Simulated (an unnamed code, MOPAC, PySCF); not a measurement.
Pair of molecules: AsH3 (SMILES [AsH3]) (first 4 atoms) with C3H8 (SMILES CCC); geometry from B3LYP-D3(BJ)/def2-TZVP, rigid monomers moved along the line of their centres of mass till As1···C6 is 3.37 Å.
(charge 0, multiplicity 1):
```
atom    x (Å)    y (Å)    z (Å)
----  -------  -------  -------
As    -0.3378  -0.1415  -0.3731
H      0.0443   0.0141  -1.8420
H      0.7288  -1.2070  -0.1492
H      0.6085   0.9752   0.0512
C      0.6200  -0.8426   4.2924
C      0.1306  -0.2840   2.9589
C     -0.7145   0.9764   3.1190
H      1.2223  -1.7424   4.1539
H      1.2323  -0.1094   4.8232
H     -0.2208  -1.1001   4.9412
H     -0.4527  -1.0483   2.4367
H      0.9915  -0.0670   2.3195
H     -1.0621   1.3518   2.1550
H     -1.5947   0.7811   3.7364
H     -0.1431   1.7727   3.6025
```

Counterpoise-corrected where a basis set is named; no monomer relaxation. Rows marked so take none.

Frozen-core correlation. Filled d and f shells under p-block atoms count as core. Rows in 3-21G, 6-31G* carry no dispersion term and start afresh at each structure (6-31G* with six Cartesian d functions); the Pople sets are all-electron and without relativity. MP2/6-31G* freezes PySCF's default core, which leaves 3d correlated. The state reached by PM6 isn't checked.

Run with the unnamed code (Gaussian basis) for Hartree–Fock, density functionals and correlated methods; MOPAC for PM6 (differences of heats of formation); PySCF for 3-21G rows, 6-31G* rows, the dispersion terms.

Other levels give for the interaction energy: PBE/def2-TZVPPD 52.4; B3LYP/def2-TZVPPD 107.9; B3LYP-D3(BJ)/def2-TZVPPD -28.0; CCSD(T)/aug-cc-pVDZ 11.2 meV.

Common cheap choices:

```csv
level,interaction energy (meV)
PM6,155.4
HF/3-21G (no counterpoise),103.5
BP86/6-31G* (no counterpoise),99.5
B3LYP/3-21G (no counterpoise),48.0
B3LYP/6-31G*,115.0
B3LYP/6-31G* (no counterpoise),94.5
M06-2X/6-31G* (no counterpoise),-43.3
MP2/6-31G* (no counterpoise),30.2
```

The unnamed code is a program for electronic structure.
